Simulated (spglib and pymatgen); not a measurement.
Space group Fd-3m, origin choice 1 (No. 227); a = b = c = 11.557 Å, α = β = γ = 90.00°

| atom | site | symmetry | x | y | z |
|---|---|---|---|---|---|
| Y | 16c | .-3m | 0.1250 | 0.1250 | 0.1250 |
| Zn | 8b | -43m | 0.5000 | 0.5000 | 0.5000 |
| Se | 32e | .3m | 0.3732 | 0.3732 | 0.3732 |

Task: Compute the powder pattern for neutron radiation (λ = 1.5401 Å).

Result: Simulated powder pattern, neutron, λ = 1.5401 Å (kinematic, ideal powder, no thermal factors, coherent scattering alone; the 30 strongest lines at most, above 1 %, up to 2θ = 90°):

```tsv
2θ (°)	d (Å)	I/Imax (%)	hkl
13.25	6.673	4.3	(111)
21.72	4.086	4.4	(220)
25.53	3.485	26	(311)
26.69	3.336	16	(222)
30.91	2.889	59	(400)
38.10	2.359	3.0	(422)
40.51	2.224	17	(511)+(333)
44.28	2.043	100	(440)
46.43	1.954	2.4	(531)
49.84	1.827	1.8	(620)
51.81	1.763	7.3	(533)
52.46	1.742	14	(622)
54.98	1.668	29	(444)
56.83	1.618	1.9	(551)+(711)
59.81	1.544	2.9	(642)
61.56	1.505	16	(731)+(553)
64.42	1.445	27	(800)
68.85	1.362	1.8	(822)+(660)
70.48	1.335	12	(751)+(555)
71.02	1.326	9.0	(662)
73.16	1.292	57	(840)
74.75	1.269	1.6	(911)+(753)
78.93	1.212	10	(931)
81.51	1.180	81	(844)
83.05	1.162	1.1	(933)+(755)
85.60	1.133	2.7	(862)+(10 2 0)
87.13	1.117	13	(951)+(773)
87.64	1.112	9.4	(10 2 2)+(666)
```

Structure: Materials Project mp-1001021, relaxed with DFT. Worked out with spglib and pymatgen to 0.01 Å.
